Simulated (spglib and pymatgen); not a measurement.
An unreduced description of a crystal follows.

```xyz
16
Lattice="-2.8116 -9.1696 0.6161 1.6388 4.8737 5.0545 -1.3966 10.3226 -2.6600" Properties=species:S:1:pos:R:3 pbc="T T T"
Mo    -2.0950     2.2439     2.1425
Mo    -1.6562    -4.4370     3.1495
Mo    -0.6906     8.8800     2.9946
Mo    -1.6455     8.4190    -0.9788
Mo    -0.5083     6.7450     1.4149
Mo    -0.1282     3.2756     4.3544
Mo    -0.8113     3.7008     0.3215
Mo    -0.4312     0.2314     3.2609
Si    -1.6429    -3.8217     0.6297
Si    -1.6031     4.7281     2.5310
Si    -0.9354     5.9244    -1.0084
Si     0.6635     2.2484     2.1448
Si    -2.3555    -0.1589     1.3234
Si    -1.3957    -2.0342     3.9686
V     -2.3412     1.3396    -0.7003
V     -0.2371     0.7631     0.3216
```

Task: Reduce this cell to its standard setting and name the space group.

Result: Tetragonal, point group 4/mmm, Pearson symbol tI32; the primitive cell holds 16 atoms. Sites, in one of the equivalent choices of origin:

Space group I4/mcm (No. 140); a = 9.611 Å, b = 9.611 Å, c = 4.818 Å, α = 90.00°, β = 90.00°, γ = 90.00°

```tsv
atom	site	symmetry	x	y	z
V	4b	-42m	0.0000	0.5000	0.2500
Si	4a	422	0.0000	0.0000	0.2500
Si	8h	m.2m	0.3373	0.1627	0.0000
Mo	16k	m..	0.0783	0.2258	0.0000
```

The structure is the DFT-relaxed one (GGA, GGA+U or r2SCAN) of Materials Project entry mp-1207805. By spglib and pymatgen, symprec 0.01 Å.
